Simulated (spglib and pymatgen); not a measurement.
The cell below is in an arbitrary setting: basis, origin, orientation and order of atoms are not standard.

```
CELL_PARAMETERS angstrom
      2.68824     4.65616   -26.38827
     -5.37647     0.00000   -26.38827
      0.00000     0.00000    26.38827
ATOMIC_POSITIONS crystal
  Ir 0.34794 0.70631 0.77915
  Ir 0.18282 0.37606 0.87096
  Ir 0.01769 0.04581 0.96277
  Ir 0.51863 0.54397 0.12468
  Ir 0.01769 0.04581 0.28839
  Ir 0.01491 0.04025 0.11724
  Ir 0.01769 0.54119 0.45815
  Ir 0.34794 0.70631 0.45353
  Ir 0.85257 0.21093 0.78839
  Ir 0.51615 0.04273 0.20455
  Ir 0.18282 0.37606 0.37096
  Ir 0.18282 0.37606 0.53930
  Ir 0.18282 0.37606 0.70262
  Ir 0.35072 0.20815 0.12096
  Ir 0.35072 0.71187 0.62468
  Ir 0.84949 0.70939 0.53737
  Ir 0.51615 0.04273 0.03737
  Ir 0.01491 0.54397 0.62096
  Ir 0.84949 0.70939 0.70455
  Ir 0.01769 0.54119 0.78377
  Ir 0.51307 0.54119 0.27915
  Ir 0.34794 0.21093 0.28377
  Ir 0.51307 0.54119 0.95353
  Ir 0.34794 0.21093 0.95815
  Ir 0.84701 0.20815 0.61724
  Ir 0.18282 0.37606 0.20262
  Ir 0.18282 0.37606 0.03930
  Ir 0.85257 0.21093 0.46277
  La 0.51615 0.04273 0.69652
  La 0.84949 0.70939 0.89975
  La 0.84949 0.70939 0.04540
  La 0.84949 0.70939 0.19652
  La 0.51615 0.04273 0.54540
  La 0.51615 0.04273 0.84217
  La 0.84949 0.70939 0.34217
  La 0.51615 0.04273 0.39975
```

### Question
What is the symmetry of this crystal? Give space group, standard cell and sites.

### Answer
Hexagonal, point group 6/mmm, Pearson symbol hP36; the primitive cell holds 36 atoms. Sites, in one of the equivalent choices of origin:

Space group P6₃/mmc (No. 194); a = b = 5.376 Å, c = 26.388 Å, α = β = 90.00°, γ = 120.00°

```csv
atom,site,symmetry,x,y,z
La,4f,3m.,0.3333,0.6667,0.0288
La,4f,3m.,0.3333,0.6667,0.1744
Ir,2a,-3m.,0.0000,0.0000,0.0000
Ir,6h,mm2,0.3358,0.1679,0.2500
Ir,12k,.m.,0.3303,0.1651,0.0872
Ir,4e,3m.,0.0000,0.0000,0.1683
Ir,4f,3m.,0.6667,0.3333,0.1664
```

Structure: Materials Project mp-1195853, relaxed with DFT. By spglib and pymatgen, symprec 0.01 Å.
